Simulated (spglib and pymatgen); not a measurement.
```cif
data_Ga4Pt4Tb4
_chemical_formula_sum 'Tb4 Ga4 Pt4'
_space_group_name_H-M_alt 'Pnma'
_space_group_IT_number 62
_space_group_name_Hall '-P 2ac 2n'
_cell_length_a 6.95397
_cell_length_b 4.42139
_cell_length_c 7.60412
_cell_angle_alpha 90.000
_cell_angle_beta 90.000
_cell_angle_gamma 90.000
loop_
_atom_site_label
_atom_site_type_symbol
_atom_site_symmetry_multiplicity
_atom_site_Wyckoff_symbol
_atom_site_fract_x
_atom_site_fract_y
_atom_site_fract_z
_atom_site_occupancy
Tb1 Tb 4 c 0.48570 0.25000 0.19968 1
Ga1 Ga 4 c 0.17418 0.75000 0.07762 1
Pt1 Pt 4 c 0.21998 0.25000 0.90476 1
```

### Question
Decompose the zone-centre vibrations into irreducible representations and say which are IR or Raman active.

### Answer
Point group mmm, 12 atoms in the primitive cell, 36 modes. Γ = 6Ag + 3B1g + 6B2g + 3B3g + 3Au + 6B1u + 3B2u + 6B3u. Acoustic: B1u + B2u + B3u. IR active: 5B1u + 2B2u + 5B3u. Raman active: 6Ag + 3B1g + 6B2g + 3B3g. Silent: 3Au. (Labels as in phonopy's character tables, standard setting.)

The structure is the DFT-relaxed one (GGA, GGA+U or r2SCAN) of Materials Project entry mp-22251. (spglib and pymatgen; tolerance 0.01 Å.)
